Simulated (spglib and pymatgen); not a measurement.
Space group Amm2 (No. 38); a = 8.269 Å, b = 5.040 Å, c = 8.610 Å, α = 90.00°, β = 90.00°, γ = 90.00°

```tsv
atom	site	symmetry	x	y	z
Ta	4c	.m.	0.3142	0.0000	0.6653
Ta	4c	.m.	0.1911	0.0000	0.3365
Al	4c	.m.	0.2423	0.0000	0.0027
Al	4e	m..	0.5000	0.2434	0.4107
Zn	2b	mm2	0.5000	0.5000	0.6666
Zn	4d	m..	0.0000	0.2597	0.0875
Zn	2a	mm2	0.0000	0.0000	0.8281
```

**Question.** Do the factor-group analysis of the Γ-point phonons.

**Answer.** Point group mm2, 12 atoms in the primitive cell, 36 modes. Γ = 12A1 + 5A2 + 10B1 + 9B2. Acoustic: A1 + B1 + B2. IR active: 11A1 + 9B1 + 8B2. Raman active: 11A1 + 5A2 + 9B1 + 8B2. Silent: none. (Labels as in phonopy's character tables, standard setting.)

**Question.** Which tensor components does the point group allow?

**Answer.** 
```
Property                                                                                Value
------------------------  -------------------------------------------------------------------
Point group                                                                               mm2
Centre of inversion                                                                        no
Chiral (Sohncke) group                                                                     no
Spontaneous polarisation                                                allowed, components z
Dielectric tensor                                       3 independent; non-zero ε11, ε22, ε33
Piezoelectric tensor                          5 independent; non-zero d15, d24, d31, d32, d33
Elastic tensor            9 independent; non-zero C11, C12, C13, C22, C23, C33, C44, C55, C66
```

(Cartesian frame: a along x, b in the xy plane; Voigt indices.)

Coordinates from mp-1217995 of the Materials Project (computed, not measured). Worked out with spglib and pymatgen to 0.01 Å.
